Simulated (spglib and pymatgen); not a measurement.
The cell below is in an arbitrary setting: basis, origin, orientation and order of atoms are not standard.

```
BaSrNdSbO6
1.0
   -4.29670    -5.71642     4.73058
    4.40745     4.01007     1.09565
   -1.54404    11.71172    -2.90211
Ba Nd O Sb Sr
2 2 12 2 2
Cartesian
  1.11495   5.27920  -0.52877
 -1.77107   8.38039   0.16205
  0.49934   0.12076   4.18081
 -0.27268   5.97662   2.72976
 -1.40884   4.90574   0.96394
 -1.32741   1.56371   4.41173
  0.75273   8.75385  -1.33066
  1.22508   2.52747   0.44304
  0.78204  10.38954   1.04779
  1.57992   1.92382   3.16787
 -0.33715  -0.57959   2.09235
 -0.58125  -1.68230   5.19375
  1.64730   4.67809   2.31105
  3.15332  10.07271  -0.58085
  0.59802   7.59695   1.30978
  2.10403  12.99157  -1.58212
  1.87567   8.83483   0.36447
  2.64769   2.97897   1.81552
 -1.00165   2.46139   1.91035
 -3.95116   5.48178   2.45352
```

Q: What is the symmetry of this crystal? Give space group, standard cell and sites.

A: Triclinic, point group -1, Pearson symbol aP20; the primitive cell holds 20 atoms. Sites, in one of the equivalent choices of origin:

Space group P-1 (No. 2); a = 6.059 Å, b = 6.072 Å, c = 8.567 Å, α = 90.25°, β = 90.33°, γ = 90.05°

```tsv
atom	site	symmetry	x	y	z
Ba	2i	1	0.5044	0.5200	0.2500
Sr	2i	1	0.9940	0.0299	0.2526
Nd	1c	-1	0.0000	0.5000	0.0000
Nd	1f	-1	0.5000	0.0000	0.5000
Sb	1d	-1	0.5000	0.0000	0.0000
Sb	1g	-1	0.0000	0.5000	0.5000
O	2i	1	0.2387	0.1998	0.9574
O	2i	1	0.2608	0.7032	0.5258
O	2i	1	0.7036	0.2597	0.0341
O	2i	1	0.1944	0.2329	0.5405
O	2i	1	0.5784	0.0020	0.7696
O	2i	1	0.0570	0.4659	0.2691
```

Structure: Materials Project mp-1522133, relaxed with DFT. (spglib and pymatgen; tolerance 0.01 Å.)
